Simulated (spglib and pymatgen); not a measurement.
BaCaCrF7 in P2/c

Space group P2/c (No. 13); a = 5.5065 Å, b = 5.5482 Å, c = 19.9811 Å, α = γ = 90.00°, β = 104.01°

| atom | site | symmetry | x | y | z |
|---|---|---|---|---|---|
| Ba | 4g | 1 | 0.3147 | 0.2468 | 0.5685 |
| Ca | 2f | 2 | 0.5000 | 0.3278 | 0.2500 |
| Ca | 2e | 2 | 0.0000 | 0.2078 | 0.7500 |
| Cr | 4g | 1 | 0.1821 | 0.2239 | 0.3804 |
| F | 4g | 1 | 0.1525 | 0.0540 | 0.9367 |
| F | 4g | 1 | 0.3516 | 0.0237 | 0.3235 |
| F | 4g | 1 | 0.4981 | 0.2860 | 0.0554 |
| F | 4g | 1 | 0.0286 | 0.4089 | 0.4393 |
| F | 4g | 1 | 0.1273 | 0.1306 | 0.1858 |
| F | 4g | 1 | 0.2514 | 0.4959 | 0.3249 |
| F | 4g | 1 | 0.2637 | 0.6295 | 0.1914 |

Task: Generate every atomic position in the conventional cell.

Result: 40 atoms, in fractional coordinates:

```
atom       x       y       z
----  ------  ------  ------
Ba    0.3147  0.2468  0.5685
Ba    0.3147  0.7532  0.0685
Ba    0.6853  0.2468  0.9315
Ba    0.6853  0.7532  0.4315
Ca    0.5000  0.3278  0.2500
Ca    0.5000  0.6722  0.7500
Ca    0.0000  0.2078  0.7500
Ca    0.0000  0.7922  0.2500
Cr    0.1821  0.2239  0.3804
Cr    0.1821  0.7761  0.8804
Cr    0.8179  0.2239  0.1196
Cr    0.8179  0.7761  0.6196
F     0.1525  0.0540  0.9367
F     0.1525  0.9460  0.4367
F     0.8475  0.0540  0.5633
F     0.8475  0.9460  0.0633
F     0.3516  0.0237  0.3235
F     0.3516  0.9763  0.8235
F     0.6484  0.0237  0.1765
F     0.6484  0.9763  0.6765
F     0.4981  0.2860  0.0554
F     0.4981  0.7140  0.5554
F     0.5019  0.2860  0.4446
F     0.5019  0.7140  0.9446
F     0.0286  0.4089  0.4393
F     0.0286  0.5911  0.9393
F     0.9714  0.4089  0.0607
F     0.9714  0.5911  0.5607
F     0.1273  0.1306  0.1858
F     0.1273  0.8694  0.6858
F     0.8727  0.1306  0.3142
F     0.8727  0.8694  0.8142
F     0.2514  0.4959  0.3249
F     0.2514  0.5041  0.8249
F     0.7486  0.4959  0.1751
F     0.7486  0.5041  0.6751
F     0.2637  0.3705  0.6914
F     0.2637  0.6295  0.1914
F     0.7363  0.3705  0.8086
F     0.7363  0.6295  0.3086
```

Structure: Materials Project mp-560577, relaxed with DFT. (spglib and pymatgen; tolerance 0.01 Å.)
